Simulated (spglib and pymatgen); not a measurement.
Space group C2/m (No. 12); a = 9.3386 Å, b = 6.8892 Å, c = 7.9310 Å, α = 90.00°, β = 116.08°, γ = 90.00°

```
atom  site  symmetry       x       y       z
----  ----  --------  ------  ------  ------
Na      2a       2/m  0.0000  0.0000  0.0000
Zr      4i         m  0.0043  0.5000  0.2347
V       2c       2/m  0.5000  0.5000  0.5000
F       8j         1  0.0133  0.2078  0.3081
F       2d       2/m  0.0000  0.5000  0.5000
F       4g         2  0.0000  0.3301  0.0000
F       4i         m  0.2514  0.0000  0.6467
F       4i         m  0.2675  0.0000  0.1103
```

List all atoms of the conventional cell.

30 atoms, in fractional coordinates:

```json
[
 {"atom": "Na", "x": "0.0000", "y": "0.0000", "z": "0.0000"},
 {"atom": "Na", "x": "0.5000", "y": "0.5000", "z": "0.0000"},
 {"atom": "Zr", "x": "0.0043", "y": "0.5000", "z": "0.2347"},
 {"atom": "Zr", "x": "0.4957", "y": "0.0000", "z": "0.7653"},
 {"atom": "Zr", "x": "0.5043", "y": "0.0000", "z": "0.2347"},
 {"atom": "Zr", "x": "0.9957", "y": "0.5000", "z": "0.7653"},
 {"atom": "V", "x": "0.0000", "y": "0.0000", "z": "0.5000"},
 {"atom": "V", "x": "0.5000", "y": "0.5000", "z": "0.5000"},
 {"atom": "F", "x": "0.0133", "y": "0.2078", "z": "0.3081"},
 {"atom": "F", "x": "0.0133", "y": "0.7922", "z": "0.3081"},
 {"atom": "F", "x": "0.4867", "y": "0.2922", "z": "0.6919"},
 {"atom": "F", "x": "0.4867", "y": "0.7078", "z": "0.6919"},
 {"atom": "F", "x": "0.5133", "y": "0.2922", "z": "0.3081"},
 {"atom": "F", "x": "0.5133", "y": "0.7078", "z": "0.3081"},
 {"atom": "F", "x": "0.9867", "y": "0.2078", "z": "0.6919"},
 {"atom": "F", "x": "0.9867", "y": "0.7922", "z": "0.6919"},
 {"atom": "F", "x": "0.0000", "y": "0.5000", "z": "0.5000"},
 {"atom": "F", "x": "0.5000", "y": "0.0000", "z": "0.5000"},
 {"atom": "F", "x": "0.0000", "y": "0.3301", "z": "0.0000"},
 {"atom": "F", "x": "0.0000", "y": "0.6699", "z": "0.0000"},
 {"atom": "F", "x": "0.5000", "y": "0.1699", "z": "0.0000"},
 {"atom": "F", "x": "0.5000", "y": "0.8301", "z": "0.0000"},
 {"atom": "F", "x": "0.2486", "y": "0.5000", "z": "0.3533"},
 {"atom": "F", "x": "0.2514", "y": "0.0000", "z": "0.6467"},
 {"atom": "F", "x": "0.7486", "y": "0.0000", "z": "0.3533"},
 {"atom": "F", "x": "0.7514", "y": "0.5000", "z": "0.6467"},
 {"atom": "F", "x": "0.2325", "y": "0.5000", "z": "0.8897"},
 {"atom": "F", "x": "0.2675", "y": "0.0000", "z": "0.1103"},
 {"atom": "F", "x": "0.7325", "y": "0.0000", "z": "0.8897"},
 {"atom": "F", "x": "0.7675", "y": "0.5000", "z": "0.1103"}
]
```

Structure: Materials Project mp-558441, relaxed with DFT. Worked out with spglib and pymatgen to 0.01 Å.
